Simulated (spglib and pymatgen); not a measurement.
**YbC₆: one structure**

Space group P6₃/mmc (No. 194); a = b = 4.3422 Å, c = 8.7656 Å, α = β = 90.00°, γ = 120.00°

```json
[
 {"atom": "Yb", "site": "2c", "symmetry": "-6m2", "x": "0.3333", "y": "0.6667", "z": "0.2500"},
 {"atom": "C", "site": "12i", "symmetry": ".2.", "x": "0.0000", "y": "0.3334", "z": "0.0000"}
]
```

Question: Which lines does a powder of this crystal give with Co Kα radiation (λ = 1.79026 Å)?

Answer: Simulated powder pattern, Co Kα, λ = 1.79026 Å (kinematic, ideal powder, no thermal factors, no anomalous dispersion; the 30 strongest lines at most, above 1 %, up to 2θ = 90°):

```tsv
2θ (°)	d (Å)	I/Imax (%)	hkl
23.57	4.383	12	(0002)
27.54	3.760	21	(1 0 -1 0)
30.02	3.456	100	(1 0 -1 1)
36.56	2.854	20	(1 0 -1 2)
45.66	2.307	34	(1 0 -1 3)
48.22	2.191	12	(0004)
48.70	2.171	13	(1 1 -2 0)
54.79	1.945	36	(1 1 -2 2)
56.43	1.893	6.2	(1 0 -1 4)
56.86	1.880	3.0	(2 0 -2 0)
58.28	1.838	17	(2 0 -2 1)
62.40	1.728	4.7	(2 0 -2 2)
68.58	1.589	11	(1 0 -1 5)
68.96	1.581	11	(2 0 -2 3)
70.95	1.542	9.7	(1 1 -2 4)
77.70	1.427	2.6	(2 0 -2 4)
78.07	1.421	2.5	(2 1 -3 0)
79.29	1.403	15	(2 1 -3 1)
82.19	1.362	2.2	(1 0 -1 6)
82.92	1.352	4.4	(2 1 -3 2)
88.55	1.282	5.8	(2 0 -2 5)
88.91	1.278	12	(2 1 -3 3)
```

Coordinates from mp-1103975 of the Materials Project (computed, not measured). Worked out with spglib and pymatgen to 0.01 Å.
